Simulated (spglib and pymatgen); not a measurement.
Space group F-43m (No. 216); a = b = c = 8.403 Å, α = β = γ = 90.00°

```tsv
atom	site	symmetry	x	y	z
Ba	4d	-43m	0.7500	0.7500	0.7500
Sr	4c	-43m	0.2500	0.2500	0.2500
Zr	4b	-43m	0.5000	0.5000	0.5000
Hf	4a	-43m	0.0000	0.0000	0.0000
O	24f	2.mm	0.0000	0.0000	0.2482
```

Problem. Do the factor-group analysis of the Γ-point phonons.

Solution. Point group -43m, 10 atoms in the primitive cell, 30 modes. Γ = A1 + E + 2T1 + 7T2. Acoustic: T2. IR active: 6T2. Raman active: A1 + E + 6T2. Silent: 2T1. (Labels as in phonopy's character tables, standard setting.)

Coordinates from mp-1520485 of the Materials Project (computed, not measured). Worked out with spglib and pymatgen to 0.01 Å.
